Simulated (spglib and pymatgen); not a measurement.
Li(TaS$_{2}$)$_{2}$: one structure

A powder of Li(TaS2)2 is trigonal.

Simulated powder pattern, Fe Kα, λ = 1.93735 Å (kinematic, ideal powder, no thermal factors, no anomalous dispersion; the 18 strongest lines at most, above 1 %, up to 2θ = 90°):

```tsv
2θ (°)	I/Imax (%)
17.28	100
34.98	7.6
38.89	30
39.91	4.5
42.85	65
47.41	2.4
53.29	53
53.59	5.3
60.26	1.6
68.17	19
70.43	16
73.15	16
73.89	4.5
81.12	5.8
83.50	4.2
86.09	11
86.80	7.7
```

Q: Index the lines and give the lattice centring and cell parameters.

A: Centring P, a = 3.360 Å, b = 3.360 Å, c = 12.893 Å, α = 90.00°, β = 90.00°, γ = 120.00°. Lines: 17.28° (0002), 34.98° (0004), 38.89° (1 0 -1 0), 39.91° (0 1 -1 1)+(1 0 -1 1), 42.85° (1 0 -1 2)+(0 1 -1 2), 47.41° (1 0 -1 3)+(0 1 -1 3), 53.29° (0 1 -1 4)+(1 0 -1 4), 53.59° (0006), 60.26° (1 0 -1 5)+(0 1 -1 5), 68.17° (0 1 -1 6)+(1 0 -1 6), 70.43° (1 1 -2 0), 73.15° (1 1 -2 2), 73.89° (0008), 81.12° (1 1 -2 4), 83.50° (2 0 -2 0), 86.09° (0 2 -2 2)+(2 0 -2 2), 86.80° (1 0 -1 8)+(0 1 -1 8). The structure behind the pattern has space group P-3m1 (No. 164); the lines alone need not fix it.

The structure is the DFT-relaxed one (GGA, GGA+U or r2SCAN) of Materials Project entry mp-1222716. By spglib and pymatgen, symprec 0.01 Å.
